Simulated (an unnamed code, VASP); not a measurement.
## Sr2C in two plane-wave programs

Aim: how closely do two programs agree when they are given the same cell, functional and k mesh? The cell is generated by rule, not measured, and may not be a known phase. The cell is taken from a series of runs on this material, whose earlier steps may have relaxed, scaled, displaced or heated it; both programs get it as it stands.

Program: the unnamed code. Level of theory: plane waves, with VASP 6.6.1 beside it; PBE. Results are calculated unless marked as measured.

The structure was built from a prototype and need not be the compound's stable phase.

## 1. Set-up

The structure is cubic, space group Pn-3m (No. 224). Conventional cell: a = 5.991 Å, b = 5.991 Å, c = 5.991 Å, α = 90.00°, β = 90.00°, γ = 90.00°. Nearest to C lie 4 Sr at 2.59 Å. Sr has 2 C at 2.59 Å nearest. Farther neighbours are not listed.

Structure file:

```cif
data_structure
_symmetry_space_group_name_H-M 'Pn-3m:1'
_symmetry_Int_Tables_number 224
_cell_length_a 5.9912
_cell_length_b 5.9912
_cell_length_c 5.9912
_cell_angle_alpha 90.000
_cell_angle_beta 90.000
_cell_angle_gamma 90.000
_cell_volume 215.05
loop_
_atom_site_label
_atom_site_type_symbol
_atom_site_symmetry_multiplicity
_atom_site_Wyckoff_symbol
_atom_site_fract_x
_atom_site_fract_y
_atom_site_fract_z
_atom_site_occupancy
C1 C 2 a 0.00000 0.00000 0.00000 1
Sr1 Sr 4 b 0.25000 0.25000 0.25000 1
```

## 2. The unnamed code: zone-centre phonons, PBE

The unnamed code runs on its default PAW (the set named soft_2) files.

Second derivatives magnify differences that forces hide, and they need a tight electronic threshold.

input.yaml

```yaml
crystal:
  lattice:
    - [5.9912354486, 0.0, 0.0]
    - [0.0, 5.9912354486, 0.0]
    - [0.0, 0.0, 5.9912354486]
  atoms:
    - { symbol: C, position: [0.0, 0.0, 0.0] }
    - { symbol: C, position: [0.5, 0.5, 0.5] }
    - { symbol: Sr, position: [0.25, 0.25, 0.25] }
    - { symbol: Sr, position: [0.75, 0.75, 0.25] }
    - { symbol: Sr, position: [0.75, 0.25, 0.75] }
    - { symbol: Sr, position: [0.25, 0.75, 0.75] }
kpoints:
  mp_grid: { grid: [6, 6, 6] }
hamiltonian:
  xc: pbe
scf:
  occupations: { method: methfessel_paxton, width: 0.15 }
output:
  eigenvalues: true
phonons:
  method: dfpt
```

The run is started by

```
$ dft run input.yaml --threads 8 --pin off --max-ram 14336MiB --backend cpu --events-out ev --progress --plain --runs-dir out
```

Numbers of over 12 decimals in the logs are rounded to 6 here.

Log:

```text
Engine: dft, aarch64-unknown-linux-gnu
Pseudopotentials: kind: paw
Pseudopotential: C, paw, valence charge 4, recommended cutoff 420 eV (normal), C.paw
Pseudopotential: Sr, paw, valence charge 10, recommended cutoff 420 eV (normal), Sr.paw
Functional definition: PBE
  parameter kappa = 0.804
  parameter beta = 0.066725
  exchange = pbe_x(kappa = kappa, mu = beta*pi^2/3)
  correlation = pbe_c(beta = beta)
Crystal: 6 atoms, lattice volume = 215.055 Å³
Basis set: ecut = 420 eV, 4169 PW (Γ), exchange–correlation on 96×96×96 points (8 copies of the dense FFT grid, shifted against one another)
Bands: 30, of which v1, the nominal top of the filled ones, is band 24 counted from 1 (23 counted from 0)
Symmetry: 48 space group operations
k-points: 68 of 216 (irreducible under 2 space group operations, time reversal used)
Non-local potential: C, projectors of the file, l = 0: 2, l = 1: 2, l = 2: 1
Non-local potential: Sr, projectors of the file, l = 0: 3, l = 1: 2, l = 2: 2
PAW form: soft (Blöchl's): semilocal exchange-correlation on the pseudo side does not see the compensation charge
PAW one-centre angular grid: C, 110 points (default); XC on 64 Gauss nodes
PAW one-centre angular grid: Sr, 110 points (default); XC on 64 Gauss nodes
Initial density: superposition of atomic densities (neutral atoms: chi_scale 0, normalization atom), corrected by the library's trained network
Initial wavefunctions: pseudopotential atomic-orbital guess
Functional: x = pbe(κ = 0.804, μ = 0.219515), c = pbe(β = 0.066725)
SCF iter   1: F=—  HF=-14673.558683 eV  |F-HF|=—  |Δ(HF+E_count)|=         —  Δρ=4.73e-3  dr2=1.40e-1  ethr=1.77e-3  ⟨swp⟩=10.5  Hψ=12377  notcnv=0
preconditioner: auto → Kerker (q_TF=auto, 2.125 Å⁻¹)  [metal: Δε(μ)=0.026 eV  Ē_g=3.913 eV  σ=0.150 eV  W_gap=0.15  n_scr=32 (ndim 8)  ℏωp=10.1 eV  f_vac=0.000  D(μ)=5.88/eV (n_scr^D=32)]
SCF iter   2: F=—  HF=-14673.543206 eV  |F-HF|=—  |Δ(HF+E_count)|=   1.55e-2  S|Δr|=    0.00e0  Δρ=1.62e-3  dr2=1.67e-2  ethr=2.92e-4  ⟨swp⟩=1.0  Hψ=2584  notcnv=0
SCF iter   3: F=—  HF=-14673.542076 eV  |F-HF|=—  |Δ(HF+E_count)|=   1.13e-3  S|Δr|=    0.00e0  Δρ=5.45e-4  dr2=1.52e-3  ethr=3.49e-5  ⟨swp⟩=2.1  Hψ=2357  notcnv=0
SCF iter   4: F=—  HF=-14673.542196 eV  |F-HF|=—  |Δ(HF+E_count)|=   1.21e-4  S|Δr|=    0.00e0  Δρ=2.36e-4  dr2=2.17e-4  ethr=3.17e-6  ⟨swp⟩=2.3  Hψ=2763  notcnv=0
SCF iter   5: F=—  HF=-14673.542216 eV  |F-HF|=—  |Δ(HF+E_count)|=   1.97e-5  S|Δr|=    0.00e0  Δρ=4.34e-5  dr2=4.45e-6  ethr=4.52e-7  ⟨swp⟩=2.1  Hψ=2643  notcnv=0
SCF iter   6: F=—  HF=-14673.542122 eV  |F-HF|=—  |Δ(HF+E_count)|=   9.38e-5  S|Δr|=    0.00e0  Δρ=9.14e-6  dr2=1.69e-7  ethr=9.27e-9  ⟨swp⟩=2.2  Hψ=3547  notcnv=0
SCF iter   7: F=—  HF=-14673.542122 eV  |F-HF|=—  |Δ(HF+E_count)|=   1.52e-7  S|Δr|=    0.00e0  Δρ=2.65e-6  dr2=1.61e-8  ethr=3.53e-10  ⟨swp⟩=2.3  Hψ=2983  notcnv=0
SCF iter   8: F=—  HF=-14673.542122 eV  |F-HF|=—  |Δ(HF+E_count)|=   4.54e-9  S|Δr|=    0.00e0  Δρ=6.70e-7  dr2=1.29e-9  ethr=3.36e-11  ⟨swp⟩=2.0  Hψ=2588  notcnv=0
SCF iter   9: F=—  HF=-14673.542122 eV  |F-HF|=—  |Δ(HF+E_count)|=  4.97e-10  S|Δr|=    0.00e0  Δρ=1.60e-7  dr2=1.05e-10  ethr=2.68e-12  ⟨swp⟩=2.7  Hψ=3461  notcnv=0
SCF iter  10: F=-14673.542122 eV  HF=-14673.542122 eV  |F-HF|=3.64e-12  |Δ(HF+E_count)|=  1.09e-11  S|Δr|=    0.00e0  Δρ=2.80e-8  dr2=2.02e-12  ethr=1.00e-12  ⟨swp⟩=8.7  Hψ=11150  notcnv=0
SCF 1 converged in 10 iterations: F = -14673.542122 eV  dr2 = 2.02e-12
  greatest PAW one-centre occupation: 0.987 electrons in one spin orbital (limit 2), on the Sr atom at site 3 (counted from 0), in its partial waves of l = 0
DFPT response loops at Γ: preconditioner auto → Kerker (q_TF=auto, 2.125 Å⁻¹) (partly filled bands, converged f_vac=0.000); β = 1.00, the filter's whole step (`scf.mixing.beta` (0.50) is not read by the response loops under this deck's `scf.mixing.preconditioner`; to damp them name `kerker` or `kerker_dos`, under which they read `scf.mixing.beta`, and type it under 1.00, their step now; both keys bind the ground state too); Broyden in place of MSR1
SCF converged after 10 iterations
Stability not checked: this state was not tested for a lower state beside it, because cold or Methfessel-Paxton smearing, or corrected tetrahedra, fill the levels in a way that the test cannot read (fill_not_monotonic; see scf.lower_state_search)
Free energy (F): -14673.542122 eV
Harris-Foulkes:  -14673.542122 eV  (|F-HF|=3.64e-12)
Internal energy: -14673.544829 eV  (E = F + TS)
E sigma→0 (E₀):  -14673.542799 eV
Entropy (-TS):   0.002706 eV (0.451 meV/atom)
Fermi energy:    5.274342 eV
--- Per-component energies (eV) ---
  E_band       = -492.210460
  E_kinetic    = 1139.055496
  E_local      = -3278.708844  (includes V_loc(G=0)·N_el)
  E_nonlocal   = 864.229955
  E_hartree    = 856.692712
  E_xc         = -782.223491
  E_vxc        = -757.564037  (∫ρ·V_xc dr)
  E_paw        = -10974.550974  (= ΣΔE_a)
  E_vpaw       = -172.608519  (= ΣTr[D̂ρ^β])
  E_aug_tail   = 0.000004  (compensation charges beyond the density's cutoff)
  E_ewald      = -2498.039687
  E_smearing   = 0.002706  (= −TS)
  E_closure    = 0.000000  (closes the sum)
  Σ components = -14673.542122   (vs F -14673.542122, Δ=0.00e0)
--- Band table (eV; the first three rows and the last of 68) ---
  k-point 0: bands = [... 20 lower, 3.6068, 3.6068, 5.7639, 5.7639, 5.7639, 6.2375, 6.2375, 6.7117, ... 2 higher]
  k-point 1: bands = [... 20 lower, 3.7188, 3.7188, 5.5182, 5.5182, 5.5679, 6.2730, 6.3974, 6.5436, ... 2 higher]
  k-point 2: bands = [... 20 lower, 4.0338, 4.0338, 5.0354, 5.0354, 5.3881, 5.8602, 6.3782, 6.7380, ... 2 higher]
  k-point 67: bands = [... 20 lower, 3.7012, 4.7986, 4.7986, 4.7986, 5.6495, 5.6495, 5.6495, 7.9783, ... 2 higher]
--- Phonons (Γ-DFPT): 2 representative perturbations + reference, on 68 of 216 k-points (Σ response iterations 7) ---
  k mesh reduced under 2 symmetry operations, with k and −k counted as one. Each operation leaves every solved perturbation unchanged. A smaller set is not used because it would not reduce the number of displacements times k-points to solve
  ASR residual: 6.591e-5 → 0.000e0 eV/Å²; symmetrization residual: 6.815e-7 eV/Å²
  ASR residual per site (eV/Å²): 2.59e-5 2.59e-5 6.59e-5 6.59e-5 6.59e-5 6.59e-5
  Γ frequencies (cm⁻¹): -91.88 -91.88 -91.88 0.00 0.00 0.00 66.67 66.67 66.67 106.25 106.25 148.88 288.52 288.52 288.52 319.98 319.98 319.98
  non-analytic LO–TO correction: not included (Born effective charges unavailable; polar crystals: no LO–TO splitting at Γ)
```

It took 23 s on 8 threads of Arm Neoverse V1, shared host.

[end of part 1 of 2]

[Lines on the potential files, build, host, timing and source positions are cut from VASP's logs without a mark.]

[Logs are printed without paths, hosts, clocks, repeated set-up lines and the standing remarks that a program may print on its own settings, such as how far it seeks lower states.]

[Hosts, paths, dates, database ids (printed as entryN), source tags and the programs' standing remarks are cut or masked in the printed files.]

[VASP runs that did not converge can be left out without a line of their own.]
